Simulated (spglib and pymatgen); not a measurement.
ZrCo₃B₂: one structure

A powder of ZrCo3B2 is hexagonal.

Simulated powder pattern, Cu Kα, λ = 1.54184 Å (kinematic, ideal powder, no thermal factors, no anomalous dispersion; the 18 strongest lines at most, above 1 %, up to 2θ = 90°):

```tsv
2θ (°)	I/Imax (%)
21.25	3.5
29.64	7.9
36.76	94
37.24	4.5
43.27	100
48.30	56
53.32	14
61.54	13
66.84	31
74.18	1.2
75.08	14
78.19	31
79.37	17
86.93	1.4
```

**Question.** Assign Miller indices and find the cell.

**Answer.** Centring P, a = b = 4.8289 Å, c = 3.0139 Å, α = β = 90.00°, γ = 120.00°. Lines: 21.25° (1 0 -1 0), 29.64° (0001), 36.76° (1 0 -1 1), 37.24° (1 1 -2 0), 43.27° (2 0 -2 0), 48.30° (1 1 -2 1), 53.32° (2 0 -2 1), 61.54° (0002), 66.84° (2 1 -3 1), 74.18° (1 1 -2 2), 75.08° (3 0 -3 1), 78.19° (2 0 -2 2), 79.37° (2 2 -4 0), 86.93° (2 2 -4 1). The structure behind the pattern has space group P6/mmm (No. 191); the lines alone need not fix it.

Coordinates from mp-10059 of the Materials Project (computed, not measured). Worked out with spglib and pymatgen to 0.01 Å.
